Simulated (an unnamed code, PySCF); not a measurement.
C$_{3}$H$_{9}$BFNS, singlet, at a GFN2-xTB geometry. Base run: PySCF with CASSCF(4,5)/STO-3G.

Input for PySCF:
```python
from pyscf import gto, scf, mcscf
import numpy

mol = gto.Mole()
mol.atom = '''
    B    -0.365246   -0.033816    0.616932
    F    -0.750085   -0.171033    1.892763
    N     0.593721    0.932811    0.329798
    C     1.312237    1.630072    1.380777
    C     0.950618    1.414772   -0.987292
    H     2.389068    1.499460    1.243439
    H     1.082782    2.698493    1.351566
    H     1.025708    1.232989    2.350001
    H     0.913976    2.507133   -0.993628
    H     1.964106    1.104307   -1.259977
    H     0.246989    1.044559   -1.726623
    S    -1.182991   -1.149258   -0.582800
    C     0.156930   -1.607314   -1.750883
    H     0.052395   -1.051908   -2.677763
    H     0.031623   -2.666967   -1.948735
    H     1.123457   -1.426423   -1.297197
'''
mol.basis = 'sto-3g'
mol.charge = 0
mol.spin = 0
mol.verbose = 4
mol.build()

mf = scf.RHF(mol)
mf.kernel()
mc = mcscf.CASSCF(mf, 5, 4)
mc.fix_spin_(ss=0.0)
mc.kernel()
occ = numpy.linalg.eigvalsh(mc.fcisolver.make_rdm1(mc.ci, mc.ncas, mc.nelecas))[::-1]
ss = mc.fcisolver.spin_square(mc.ci, mc.ncas, mc.nelecas)[0]
print('natural occupations', occ.round(4), ' <S^2>', round(ss, 4))
```

Programs used: unnamed code, PySCF; a row that names a program was run with it.

Each row names what was changed in the base input (with any setting that the change needs).

```
change                                                ΔE vs base (mEh)                           natural occupations  <S^2> of the state
----------------------------------------------------  ----------------  --------------------------------------------  ------------------
base                                                             0.000                      1.98 1.97 0.03 0.02 0.00                0.00
orbitals = fixed (CASCI); correction = SC-NEVPT2                -255.5                      2.00 1.99 0.00 0.00 0.00                0.00
active space = 4 electrons, 3 orbitals                          22.443                                2.00 1.99 0.01                0.00
fix_spin_ = off                                                  0.000                      1.98 1.97 0.03 0.02 0.00                0.00
conv_tol = 1e-5                                                  0.000                      1.98 1.97 0.03 0.02 0.00                0.00
code = unnamed                                                   -5.502                                             -                   -
solver = newton                                                  0.000                      1.98 1.97 0.03 0.02 0.00                0.00
correction = SC-NEVPT2                                          -260.8                      1.98 1.97 0.03 0.02 0.00                0.00
code = unnamed; correction = SC-NEVPT2, all electrons            -264.7                                             -                   -
active space = 10 electrons, 9 orbitals                        -36.911  1.99 1.99 1.98 1.98 1.97 0.04 0.03 0.02 0.01                0.00
state_average = 2 states                                        17.358                                             -                   -
```

Active orbitals are taken around the Fermi level unless the row says otherwise; CASSCF can end in different local minima, and two programs can end on different orbitals. State-averaged rows give the lowest state.
